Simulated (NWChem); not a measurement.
Molecule: C3H4F2Si; SMILES FC1(F)C=C[SiH2]1

```xyz
10

F     -0.1712    -1.4388     1.0990
C     -0.0054    -0.6323     0.0000
F     -0.1712    -1.4388    -1.0990
C      1.3189     0.1007     0.0000
C      1.0166     1.4159     0.0000
Si    -0.8370     1.1224     0.0000
H      2.2952    -0.3871     0.0000
H      1.7285     2.2348     0.0000
H     -1.6031     1.5160    -1.2137
H     -1.6031     1.5160     1.2137
```
Atoms are numbered in this order, from 1.

Results from NWChem. Structure relaxed at the B3LYP/6-31G* (spherical d) level.

Task: Taking B3LYP/pcseg-2 as the yardstick, which of these has the fewest basis functions while keeping “dipole (D)” within 0.1 D of it: B3LYP/pcseg-1; B3LYP/def2-SVP; B3LYP/STO-3G; B3LYP/aug-pcseg-1?

Result: B3LYP/aug-pcseg-1.
| level | basis functions | dipole (D) |
|---|---|---|
| B3LYP/STO-3G | 38 | 1.39 |
| B3LYP/pcseg-1 | 108 | 2.52 |
| B3LYP/def2-SVP | 108 | 2.34 |
| B3LYP/aug-pcseg-1 | 178 | 2.65 |
| B3LYP/pcseg-2 | 240 | 2.66 |

The yardstick is one finite set, not the basis-set limit.
